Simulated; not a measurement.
**1T-ZnBrI monolayer in a perpendicular field**

Aim: how the 1T-ZnBrI monolayer screens a field along its normal, and what the field does to its bands. A positive field points along +c.

Method: plane-wave DFT, PBE-D3(BJ), built-in PAW (set soft_1); PAW set soft_1.

Report form: the programs' logs are mostly left out.

## 1. Starting point

The cell holds 3 atoms: 1 I, 1 Zn and 1 Br. Its edges and angles: a = 3.707 Å, b = 3.707 Å, c = 35.959 Å, α = 90.0°, β = 90.0°, γ = 120.0°. Vacuum lies along c.

## 2. Relaxation

The starting cell is a guess, so the in-plane lattice and the atoms are relaxed first, with the slab cut off from its images along the normal.

The input, input.yaml:

```yaml
crystal:
  lattice:
    - [3.707297, 0.0, 0.0]
    - [-1.8536485, 3.2106133814, 0.0]
    - [0.0, 0.0, 35.9591155468]
  atoms:
    - { symbol: I, position: [0.6666666667, 0.3333333333, 0.4658067849] }
    - { symbol: Zn, position: [0.0, 0.0, 0.5053157599] }
    - { symbol: Br, position: [0.3333333333, 0.6666666667, 0.5341932151] }
  periodic: [true, true, false]
kpoints:
  mp_grid: { grid: [12, 12, 1] }
hamiltonian:
  xc: pbe
  dispersion: d3bj
  pseudopotentials: { kind: paw, paw: { folder: soft_1 } }
scf:
  occupations: { method: fermi_dirac, width: 0.05 }
  convergence: { dr2_threshold: 1.0e-09 }
relax:
  f_tol: 0.004
  max_steps: 90
  cell: {}
output:
  write_potential: true
  write_density: true
  volumetric_format: npy
```

Run with:

```
> dft run input.yaml --threads 2 --pin off --max-ram 3072MiB --backend cpu --events-out ev --progress --plain --runs-dir out
```

Run time: 97 s. Hardware: 2 threads of Arm Neoverse V1, shared host; peak memory 0.68 GiB.

Relaxation path:

```csv
step,energy less that of the first step (eV),largest force component (eV/Å),volume (Å³)
1,0.0000,4.3668,428.01
2,-1.1746,2.0207,433.94
3,-1.5564,0.1014,445.39
4,-1.5957,0.0301,462.31
5,-1.6038,0.0047,473.87
6,-1.6038,0.0050,475.48
7,-1.6038,0.0028,475.56
8*,-1.6059,0.0028,475.56
```

Relaxation steps marked * repeat the geometry before them on a plane-wave basis chosen anew for their cell, so energy and pressure can jump there.

The run keeps the 6 symmetry operations that it works with, so distortions that break them were not tested.

| cell as run | before | after | change |
| --- | --- | --- | --- |
| a (Å) | 3.707 | 3.908 | +5.4 % |
| b (Å) | 3.707 | 3.908 | +5.4 % |

The atoms that moved most (Å, along periodic axes as changes of fractional coordinates times the final cell, across vacuum about the mean position):

```
atom     dx     dy      dz  length
 Br3  0.000  0.000   0.353   0.353
  I1  0.000  0.000  -0.300   0.300
 Zn2  0.000  0.000  -0.053   0.053
```

Final coordinates:

```cif
data_structure
_symmetry_space_group_name_H-M 'P 1'
_symmetry_Int_Tables_number 1
_cell_length_a 3.9078
_cell_length_b 3.9078
_cell_length_c 35.9591
_cell_angle_alpha 90.000
_cell_angle_beta 90.000
_cell_angle_gamma 120.000
_cell_volume 475.56
loop_
_atom_site_label
_atom_site_type_symbol
_atom_site_fract_x
_atom_site_fract_y
_atom_site_fract_z
_atom_site_occupancy
I1 I 0.66667 0.33333 0.45747 1
Zn2 Zn 0.00000 0.00000 0.50384 1
Br3 Br 0.33333 0.66667 0.54401 1
```

Numbers from this step:

| Quantity | Value |
| --- | --- |
| gap on the k-mesh | 2.120 eV |

The lattice constant a goes from 3.707 to 3.908 Å.

## 3. Single point, field 0

A sawtooth potential applies the field, turning back in the middle of the vacuum. With the dipole correction the typed value is the field outside the slab. The induced dipole is small, so the SCF threshold is tight.

The cell differs from the one that the last finished run ended in (c 35.959 → 21.112 Å).

The input, input.yaml:

```yaml
crystal:
  lattice:
    - [3.9078083263, 0.0, 0.0]
    - [-1.9539041632, 3.3842612837, 0.0]
    - [0.0, 0.0, 21.1118181492]
  atoms:
    - { symbol: I, position: [0.6666666667, 0.3333333333, 0.4263015121] }
    - { symbol: Zn, position: [0.0, 0.0, 0.5052807407] }
    - { symbol: Br, position: [0.3333333333, 0.6666666667, 0.5736984879] }
kpoints:
  mp_grid: { grid: [18, 18, 1] }
  band_path:
    path: [[0, 0, 0], [0.5, 0, 0], [0.33333333, 0.33333333, 0], [0, 0, 0]]
    npoints: 16
hamiltonian:
  xc: pbe
  dispersion: d3bj
  pseudopotentials: { kind: paw, paw: { folder: soft_1 } }
scf:
  occupations: { method: fermi_dirac, width: 0.02585 }
  convergence: { dr2_threshold: 1.0e-10 }
efield:
  axis: 3
  dipole_correction: true
  ramp_position: 0.97
  ramp_width: 0.06
  amplitude: 0
output:
  dos: { projected: true, e_range: [-6, 5] }
  write_potential: true
  write_density: true
  volumetric_format: npy
  elf: true
```

Run time: 26 s. Hardware: 2 threads; peak memory 0.59 GiB; 52 s of CPU time.

Numbers from this step:

| Item | Value |
| --- | --- |
| dipole along the normal | -0.02617 e·Å |
| gap along the path | 2.120 eV |
| smallest direct gap along the path | 2.589 eV |
| step between the vacuum levels | 0.3581 eV |
| ionisation energy, upper face | 6.163 eV |
| electron affinity, upper face | 4.043 eV |
| ionisation energy, lower face | 5.804 eV |
| gap, the smaller of path and mesh | 2.120 eV |

Running mean over a fixed 2.8 Å (it still follows the layers) of the planar mean; the ramp of the sawtooth is left out. The electron's electrostatic potential energy less the Fermi level by z:

z (Å), electron's electrostatic potential energy less the Fermi level (eV) and a bar from the least value:
```
      3.0       4.74 #############################
      3.5       4.74 #############################
      4.0       4.74 #############################
      4.5       4.74 #############################
      5.0       4.74 #############################
      5.5       4.73 #############################
      6.0       4.68 #############################
      6.5       4.46 ############################
      7.0       3.51 ##########################
      7.5       1.61 ####################
      8.0      -0.44 ###############
      8.5      -2.21 ##########
      9.0      -3.78 ######
      9.5      -5.56 #
     10.0      -5.86 
     10.5      -5.66 #
     11.0      -5.77 
     11.5      -5.45 #
     12.0      -3.77 ######
     12.5      -1.67 ###########
     13.0       0.01 ################
     13.5       2.13 ######################
     14.0       4.08 ###########################
     14.5       4.89 #############################
     15.0       5.06 ##############################
     15.5       5.09 ##############################
     16.0       5.10 ##############################
     16.5       5.10 ##############################
     17.0       5.10 ##############################
     17.5       5.10 ##############################
     18.0       5.10 ##############################
```

The density of states has structure finer than the step of the table below, so its rows give means over 0.25 eV, whole bins alone (the curve runs from -6 to 3.04 eV). Peaks (eV: height): -5.810: 6.92, -5.280: 6.28, -3.380: 8.19, -2.420: 10.0, -2.250: 8.45, -2.110: 7.30, -2.060: 7.18.

Table of density of states by energy, zero at the Fermi level of the run, which the smearing sets inside the gap; means over each step:

energy (eV), density of states (states/eV a cell) and a bar:
```
    -5.75        3.6 ######################
    -5.50        1.8 ###########
    -5.25        1.8 ###########
    -5.00        0.6 ####
    -4.75        1.7 ###########
    -4.50        2.3 ##############
    -4.25        1.4 #########
    -4.00        1.6 ##########
    -3.75        2.2 ##############
    -3.50        3.4 #####################
    -3.25        4.4 ###########################
    -3.00        2.2 ##############
    -2.75        1.8 ###########
    -2.50        4.2 ##########################
    -2.25        4.8 ##############################
    -2.00        4.2 ##########################
    -1.75        2.5 ################
    -1.50        1.5 ##########
    -1.25        1.1 #######
    -1.00        0.2 #
    -0.75        0.0 
    -0.50        0.0 
    -0.25        0.0 
     0.00        0.0 
     0.25        0.0 
     0.50        0.0 
     0.75        0.0 
     1.00        0.1 #
     1.25        0.9 #####
     1.50        1.2 #######
     1.75        2.4 ###############
     2.00        2.2 ##############
     2.25        1.1 #######
     2.50        0.0
```

Projected DOS per atom over height of the atomic layer and energy from the Fermi level. Layers: I Zn Br from below.

Values in states/eV, 22 rows by 3 columns, each cell a mean:
```
0.00 0.00 0.00
0.01 0.02 0.01
0.47 1.16 0.39
0.35 0.95 0.30
0.14 0.42 0.12
0.00 0.00 0.00
0.00 0.00 0.00
0.00 0.00 0.00
0.00 0.00 0.00
0.00 0.00 0.00
0.96 0.02 0.06
1.74 0.05 0.37
3.01 0.13 1.63
1.53 0.07 1.79
0.54 0.04 1.39
1.38 0.06 2.55
0.75 0.05 1.40
0.57 0.04 0.89
0.89 0.04 1.00
0.37 0.01 0.37
0.70 0.64 0.84
0.70 1.00 0.93
```
Columns: height of the atomic layer (Å) from 9 to 12.1 (not evenly spaced); rows upwards: energy from the Fermi level (eV) from -5.96 to 3.04.

Electronic bands along the path, in eV, zero at the Fermi level of the run, which the smearing sets inside the gap:

```csv
point,band 15,band 16,band 17,band 18,band 19,band 20,band 21,band 22
Γ,-2.36,-2.36,-1.06,-1.06,1.53,3.59,4.41,4.75
halfway,-2.92,-2.84,-2.28,-1.42,2.00,4.00,4.95,5.40
M,-3.35,-3.28,-2.12,-1.69,1.06,4.12,5.14,5.47
halfway,-3.87,-3.43,-2.27,-2.07,1.59,5.00,5.36,5.74
K,-4.30,-3.95,-2.47,-2.09,1.86,4.91,5.64,6.51
halfway,-3.60,-2.69,-2.27,-1.82,2.18,4.60,4.76,5.70
Γ,-2.36,-2.36,-1.06,-1.06,1.53,3.59,4.41,4.75
```

Valence density in the ca plane at fractional y = 0.000, with atoms of Zn within 0.2 Å of it. It is the smooth field of the valence electrons, not physical close to the nuclei.

Values in units of 1e0 e/Å³, 6 rows by 16 columns, each cell a mean:
```
0.0 0.0 0.0 0.0 0.0 0.0 0.0 0.1 3.8 4.1 0.1 0.0 0.0 0.0 0.0 0.0
0.0 0.0 0.0 0.0 0.0 0.0 0.1 0.2 0.2 0.2 0.2 0.0 0.0 0.0 0.0 0.0
0.0 0.0 0.0 0.0 0.0 0.0 0.2 0.4 0.2 0.2 0.3 0.1 0.0 0.0 0.0 0.0
0.0 0.0 0.0 0.0 0.0 0.0 0.2 0.3 0.2 0.2 0.3 0.1 0.0 0.0 0.0 0.0
0.0 0.0 0.0 0.0 0.0 0.0 0.1 0.2 0.4 0.4 0.1 0.0 0.0 0.0 0.0 0.0
0.0 0.0 0.0 0.0 0.0 0.0 0.0 0.1 7.3 7.9 0.1 0.0 0.0 0.0 0.0 0.0
```
Columns run along c (16.0 Å, from fractional 0.09 to 0.84 of the cell), rows up along a (3.9 Å). Atoms in or near the plane, at fractional coordinates: Zn at (0.51, 0.00).

ELF in the ca plane at fractional y = 0.000, with atoms of Zn within 0.2 Å of it. It is the smooth field of the valence electrons, not physical close to the nuclei.

Ten even steps from '0' (0.00) to '9' (0.77), each cell a mean:
```
00000000000000000000111000111000000000000000
00000000000000000123332111112210000000000000
00000000000000013567764211246653100000000000
00000000000000136899986312479986420000000000
00000000000000257999997312599998521000000000
00000000000000247999997312589997521000000000
00000000000000125788885211368875310000000000
00000000000000001345542111123331000000000000
00000000000000000011221100111100000000000000
00000000000000000000111000011000000000000000
```
Columns run along c (16.0 Å, from fractional 0.09 to 0.84 of the cell), rows up along a (3.9 Å). Atoms in or near the plane, at fractional coordinates: Zn at (0.51, 0.00).

Electrostatic potential energy in the ca plane at fractional y = 0.000, with atoms of Zn within 0.2 Å of it. With pseudopotentials it is smooth inside the atoms' cores, unlike the true potential.

Ten even steps from '0' (-27 eV) to '9' (4 eV), each cell a mean:
```
99999999999999999999983000068999999999999999
99999999999999999999986200478999999999999999
99999999999999999998888777888999999999999999
99999999999999999987778888888899999999999999
99999999999999999876678999887889999999999999
99999999999999999876678899888889999999999999
99999999999999999988888888888899999999999999
99999999999999999999887533688999999999999999
99999999999999999999984000178999999999999999
99999999999999999999982000058999999999999999
```
Columns run along c (16.0 Å, from fractional 0.09 to 0.84 of the cell; values clipped at the 3rd and 97th percentile), rows up along a (3.9 Å). Atoms in or near the plane, at fractional coordinates: Zn at (0.51, 0.00).

The gap is 2.12 eV, with the valence edge 6.16 eV and the conduction edge 4.04 eV under the upper vacuum level. Spin-orbit coupling, left out in this run, matters for the bands of elements this heavy.

## 4. Single point, field 0.1 V/Å

input.yaml, as its differences from that of step 3:

```diff
@@ -24,7 +24,6 @@
   dipole_correction: true
-  ramp_position: 0.97
-  ramp_width: 0.06
-  amplitude: 0
+  ramp_position: 0.9479
+  ramp_width: 0.0952
+  amplitude: 0.1
 output:
-  dos: { projected: true, e_range: [-6, 5] }
   write_potential: true
@@ -32,2 +31 @@
   volumetric_format: npy
-  elf: true
```

Run time: 25 s. Hardware: 2 threads; peak memory 0.58 GiB.

The dipole is 0.0103 e·Å, 0.0365 e·Å from its value without field, and the gap 2.135 eV.

## 5. Single point, field -0.1 V/Å

input.yaml, as its differences from that of step 4:

```diff
@@ -26,3 +26,3 @@
   ramp_width: 0.0952
-  amplitude: 0.1
+  amplitude: -0.1
 output:
```

Run time: 26 s. Hardware: 2 threads; peak memory 0.57 GiB; 51 s of CPU time.

The dipole is -0.0626 e·Å, -0.0365 e·Å from its value without field, and the gap 2.104 eV.

## 6. Response, atoms held

This step: plane-wave DFT, PBE-D3(BJ), built-in PAW (set soft_1); response to a field along the normal, atoms held; PAW set soft_1.

The dipoles give the slope, and the difference of two potentials shows where the field is screened.

Numbers from this step:

```yaml
equivalent_conductor_thickness_p_eps_0ae: 4.991 Å
distance_between_the_outer_atoms: 3.112 Å
```

The dipole of the cell by applied field:

| applied field (V/Å) | dipole of the cell (e·Å) |
| --- | --- |
| -0.1000 | -0.0626 |
| 0.0000 | -0.0262 |
| 0.1000 | 0.0103 |

Local field over the applied field, running mean. From the potentials at -0.1 and 0.1 V/Å; running mean over 2.5 Å. Local field over applied field against z:

```
z (Å)  local field over applied field
  4.5                           0.998
  5.0                           0.995
  5.5                           0.984
  6.0                           0.956
  6.5                           0.889
  7.0                           0.764
  7.5                           0.599
  8.0                           0.421
  8.5                           0.255
  9.0                           0.144
  9.5                           0.113
 10.0                           0.120
 10.5                           0.129
 11.0                           0.145
 11.5                           0.167
 12.0                           0.214
 12.5                           0.321
 13.0                           0.480
 13.5                           0.651
 14.0                           0.805
 14.5                           0.915
 15.0                           0.968
 15.5                           0.989
 16.0                           0.997
 16.5                           0.999
 17.0                           1.000
```

Electrons, planar mean, per unit field. Induced electron density against z:

```csv
z (Å),induced electron density (e/Å³ per V/Å)
4.11,2.4e-6
4.54,7.1e-6
4.98,2.1e-5
5.42,5.8e-5
5.86,1.5e-4
6.30,3.9e-4
6.74,9.1e-4
7.18,0.00193
7.62,0.00325
8.06,0.00321
8.50,0.00137
8.94,9.4e-4
9.38,-3.5e-6
9.82,-0.00116
10.26,-0.00139
10.85,6.8e-4
11.29,0.00127
11.73,-1.5e-4
12.17,-0.00101
12.61,-0.00206
13.05,-0.00351
13.49,-0.00261
13.93,-0.00130
14.37,-5.5e-4
14.81,-2.1e-4
15.25,-7.8e-5
15.69,-2.7e-5
16.13,-9.1e-6
16.57,-3.0e-6
17.01,-9.6e-7
```

The smaller of the gaps on the path and on the k-mesh, counted as 0 under 0.03 eV. The gap by applied field:

```csv
applied field (V/Å),gap (eV)
-0.1000,2.10
0.0000,2.12
0.1000,2.13
```

By hand: between -0.1 and 0.1 V/Å the dipole changes by 0.07296 e·Å, a slope of 0.3648 e·Å²/V. A perfect conductor of thickness t has p = ε₀AEt, so t = 180.95 × 0.3648 / 13.225 = 4.99 Å (e/ε₀ = 180.95 V·Å, A in Å²).

The induced dipole is that of a conductor 4.99 Å thick.

## 7. Summary of results

```json
{
  "gap without field": "2.12 eV",
  "ionisation energy, upper face": "6.16 eV",
  "electron affinity, upper face": "4.04 eV",
  "step between the vacuum levels": "0.358 eV",
  "equivalent conductor thickness, atoms held": "4.99 Å"
}
```

What this shows: The induced dipole equals that of a perfect conductor 4.99 Å thick, while the outer atoms lie 3.11 Å apart; an out-of-plane ε follows only once a thickness t is chosen, by 1 − 1/ε = 4.99 Å / t. The two faces differ: the vacuum level above lies 0.36 eV higher than the one below. The gap goes from 2.12 eV to 2.10 eV at -0.1 V/Å. Semilocal functionals give gaps that are too small, and excitons are not included. Spin-orbit coupling is left out, which matters for the bands of elements this heavy.

[Logs are printed without paths, hosts, clocks, repeated set-up lines and the standing remarks that a program may print on its own settings, such as how far it seeks lower states.]

[Hosts, paths, dates, database ids (printed as entryN), source tags and the programs' standing remarks are cut or masked in the printed files.]

[Maps of the electrostatic potential energy from the program leave out the sawtooth potential of an applied field or a dipole correction, so their vacuum need not be flat; planar profiles and work functions include it.]

[The density of states shown here was stored with 400 of the rows of the run's finer table, so its peaks can read low, often by over a quarter, or be missed, and its means over a window can be off by a tenth or more.]
